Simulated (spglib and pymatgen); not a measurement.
HfGaRh: a form to analyse

A powder of HfGaRh is hexagonal.

Simulated powder pattern, Fe Kα, λ = 1.93735 Å (kinematic, ideal powder, no thermal factors, no anomalous dispersion; the 18 strongest lines at most, above 1 %, up to 2θ = 90°):

```tsv
2θ (°)	I/Imax (%)
17.71	2.8
30.93	20
34.80	4.0
35.87	8.6
39.30	1.9
47.24	100
48.07	28
50.83	57
55.01	54
60.70	17
64.46	3.0
67.43	15
73.46	14
75.38	11
78.17	13
81.80	3.5
84.30	3.9
84.54	1.9
```

**Question.** What lattice and cell parameters give these lines?

**Answer.** Centring P, a = 7.266 Å, b = 7.266 Å, c = 3.240 Å, α = 90.00°, β = 90.00°, γ = 120.00°. Lines: 17.71° (1 0 -1 0), 30.93° (1 1 -2 0), 34.80° (0001), 35.87° (2 0 -2 0), 39.30° (1 0 -1 1), 47.24° (1 1 -2 1), 48.07° (2 1 -3 0), 50.83° (2 0 -2 1), 55.01° (3 0 -3 0), 60.70° (2 1 -3 1), 64.46° (2 2 -4 0), 67.43° (3 1 -4 0), 73.46° (0002), 75.38° (2 2 -4 1), 78.17° (3 1 -4 1), 81.80° (1 1 -2 2), 84.30° (3 2 -5 0), 84.54° (2 0 -2 2). The structure behind the pattern has space group P-62m (No. 189); the lines alone need not fix it.

Coordinates from mp-1079842 of the Materials Project (computed, not measured). Analysis: spglib and pymatgen, 0.01 Å.
